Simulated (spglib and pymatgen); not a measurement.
Simulated powder pattern, Cu Kα1, λ = 1.54056 Å (kinematic, ideal powder, no thermal factors, no anomalous dispersion; the 14 strongest lines at most, above 1 %, up to 2θ = 90°):

```
2θ (°)  I/Imax (%)
------  ----------
27.87          100
30.79           13
33.02           19
45.77           31
47.40           14
52.98           16
55.89           27
57.59           11
73.80           12
74.06          6.6
76.25          5.7
77.71          5.0
78.92          5.1
87.06          8.1
```

Question: Which structure gives this pattern?
A) LaNbO4, C2/c (No. 15), a = 7.3806 Å, b = 11.5487 Å, c = 5.2385 Å, α = γ = 90.00°, β = 131.06°
B) NbCoO4, C2/m (No. 12), a = 12.2577 Å, b = 3.8406 Å, c = 6.5516 Å, α = γ = 90.00°, β = 107.88°
C) LaNbO4, I4₁/a, origin choice 1 (No. 88), a = b = 5.4203 Å, c = 11.6058 Å, α = β = γ = 90.00°
D) LiNbO2, P6₃/mmc (No. 194), a = b = 2.9218 Å, c = 10.4510 Å, α = β = 90.00°, γ = 120.00°

Answer: C, LaNbO4, I4₁/a, origin choice 1 (No. 88), a = b = 5.4203 Å, c = 11.6058 Å, α = β = γ = 90.00°

Other candidates: LaNbO4, DFT-relaxed, Materials Project mp-542724; LiNbO2, DFT-relaxed, Materials Project mp-3924; NbCoO4, DFT-relaxed, Materials Project mp-31518.

Structure: Materials Project mp-5295, relaxed with DFT. (spglib and pymatgen; tolerance 0.01 Å.)
